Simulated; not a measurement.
Substrate model: Si(100) surface of dimers buckled in the p(2x2) pattern, one row of 4 dimers, 5 layers, bottom layer H-capped and fixed; cell 7.7 x 15.3 Å; about 6 Å thick over its heavy atoms, 24 atoms held; the lower dihydride is canted and the layers over it are shifted sideways by a few tenths of an Å, alike in all states. These are PBE-D3(BJ) (plane waves to 420 eV, PAW) values and carry that method's errors. Sampling: 2x1x1 k points. The slab states are spin-polarised. Slab thickness, cell and mesh are as stated and are not converged limits. All energies are electronic energies at 0 K, without vibrations.

End point of the saddle search for this step (that it has no second negative curvature is not shown): H adatom hops along the dimer row, ending on another kind of site. Atoms near the reaction:

```
atom    x (Å)   y (Å)  z (Å)
------  -----  ------  -----
Si(5)   0.997   6.523  6.532
Si(7)   4.672   6.321  6.424
Si(28)  1.541   8.582  7.781
Si(29)  1.543  11.942  7.728
Si(30)  3.850   8.361  7.184
Si(31)  3.889  12.129  7.440
Si(32)  1.079  10.248  6.197
Si(33)  1.069  14.016  6.550
Si(34)  4.782  10.286  6.352
Si(35)  4.713  14.054  6.400
H(a0)   1.423  10.117  8.809
```

Which atoms move along the unstable mode, and how sharp is the barrier?


| atom | x | y | z (unit mode) |
|---|---|---|---|
| H(a0) | 0.05 | 0.89 | -0.13 |
| Si(29) | 0.07 | -0.21 | -0.02 |
| Si(31) | 0.14 | -0.01 | 0.17 |
| Si(30) | -0.16 | -0.01 | -0.08 |
The curvature along the mode is -3.8 eV/Å^2 (its overall sign is arbitrary for the vector); the point lies 1.63 eV over the start.

The cell's magnetic moment is 1.0 μB at the start and 1.0 μB at the end.
